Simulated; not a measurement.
Input:

Input for the program:
```yaml
crystal:
  periodic: [false, false, false]
  atoms:
    - {symbol: Cl, position_ang: [-0.54221995, -1.76617131, 0.01326095]}
    - {symbol: Ge, position_ang: [0.51640954, 0.00111244, -0.00070279]}
    - {symbol: Cl, position_ang: [-0.54985823, 1.76381879, -0.01177471]}
    - {symbol: H, position_ang: [2.04022379, 0.00439500, -0.00277659]}
basis:
  gaussian:
    orbitals: def2-TZVP
hamiltonian:
  xc: b3lyp
  dispersion: d3bj
total_charge: 1
phonons: {temperatures: {t_min: 298.15, t_max: 298.15, t_step: 100}}
```

### Question
What final total energy does it print?

### Answer
-2997.86130 Eh (B3LYP-D3(BJ)/def2-TZVP). The basis has 128 functions. The run takes roughly 40 core-seconds.
